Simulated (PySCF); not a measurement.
Gas-phase reaction: InH₃ + 2 HCl + O₂ ⇌ InHCl₂ + 2 H₂O

Computed with PySCF (xtb for GFN2) and rigid-rotor harmonic-oscillator thermochemistry at 1 bar. † marks an energy on the PBE0/def2-TZVP geometry and frequencies; other levels use their own. Open shells (unrestricted): O₂ (multiplicity 3); the rest are closed-shell singlets. GFN2 has no spin-polarisation term. B3LYP is the form with VWN-RPA correlation. In: scalar-relativistic def2 core potential, no spin-orbit coupling. InH₃, InHCl₂: computed as isolated molecules; such fragments, hydroxides, amides, oligomers or adducts are transient or little studied in the gas.

```json
[
 {"level": "B3LYP/def2-TZVP†", "ΔH°(298 K), kJ": "-631"},
 {"level": "GFN2-xTB", "ΔH°(298 K), kJ": "-902"},
 {"level": "HF/def2-TZVP†", "ΔH°(298 K), kJ": "?"},
 {"level": "M06-2X/def2-TZVP†", "ΔH°(298 K), kJ": "-700"},
 {"level": "PBE0/def2-QZVP†", "ΔH°(298 K), kJ": "?"},
 {"level": "PBE0/def2-SVP†", "ΔH°(298 K), kJ": "?"},
 {"level": "LDA/def2-TZVP†", "ΔH°(298 K), kJ": "?"},
 {"level": "ωB97X-V/def2-TZVP†", "ΔH°(298 K), kJ": "-638"}
]
```

Task: Some entries are withheld; supply them.

Result: 
- HF/def2-TZVP†, ΔH°(298 K), kJ: -606
- PBE0/def2-QZVP†, ΔH°(298 K), kJ: -661
- PBE0/def2-SVP†, ΔH°(298 K), kJ: -611
- LDA/def2-TZVP†, ΔH°(298 K), kJ: -672
